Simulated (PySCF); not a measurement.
Gas-phase reaction: 5 GeH₃Cl + 4 GeHCl ⇌ 3 GeHCl₃ + 2 Ge₃H₈

Method: PySCF energies plus ideal-gas RRHO corrections (1 bar). † marks an energy on the PBE0/def2-TZVP geometry and frequencies; other levels use their own. MP2 freezes the core. 6-31G* has spherical d functions here. All species are closed-shell singlets. B3LYP is the form with VWN-RPA correlation. Ge: all electrons, no relativistic terms. GeHCl: computed as isolated molecules; such fragments, hydroxides, amides, oligomers or adducts are transient or little studied in the gas. MP2 isn't extrapolated to the basis-set limit.

HF/6-31G* gives ΔH°(298 K) = -426 kJ.

**Question.** What do MP2/def2-TZVPP†, r2SCAN/def2-TZVP†, B3LYP/def2-TZVP† give?

**Answer.** MP2/def2-TZVPP†: -665 kJ; r2SCAN/def2-TZVP†: -609 kJ; B3LYP/def2-TZVP†: -431 kJ. For scale, ΔH°(298 K) is -426 kJ at this level, -534 kJ at ωB97M-V/def2-TZVP†, and runs from -692 to -363 kJ over the 18 levels computed († marks an energy on the PBE0/def2-TZVP geometry).
